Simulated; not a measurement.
```cif
data_Ni4O4
_chemical_formula_sum 'O4 Ni4'
_space_group_name_H-M_alt 'F-43m'
_space_group_IT_number 216
_space_group_name_Hall 'F -4 2 3'
_cell_length_a 4.48146
_cell_length_b 4.48146
_cell_length_c 4.48146
_cell_angle_alpha 90.000
_cell_angle_beta 90.000
_cell_angle_gamma 90.000
loop_
_atom_site_label
_atom_site_type_symbol
_atom_site_symmetry_multiplicity
_atom_site_Wyckoff_symbol
_atom_site_fract_x
_atom_site_fract_y
_atom_site_fract_z
_atom_site_occupancy
O1 O 4 d 0.75000 0.75000 0.75000 1
Ni1 Ni 4 a 0.00000 0.00000 0.00000 1
```

### Question
Decompose the zone-centre vibrations into irreducible representations and say which are IR or Raman active.

### Answer
Point group -43m, 2 atoms in the primitive cell, 6 modes. Γ = 2T2. Acoustic: T2. IR active: T2. Raman active: T2. Silent: none. (Labels as in phonopy's character tables, standard setting.)

Relaxed structure: PBE, magnetic, in a state not proven the lowest, no dispersion term. These elements were put into this structure type; it need not be a real phase. Analysis: spglib and pymatgen, 0.01 Å.
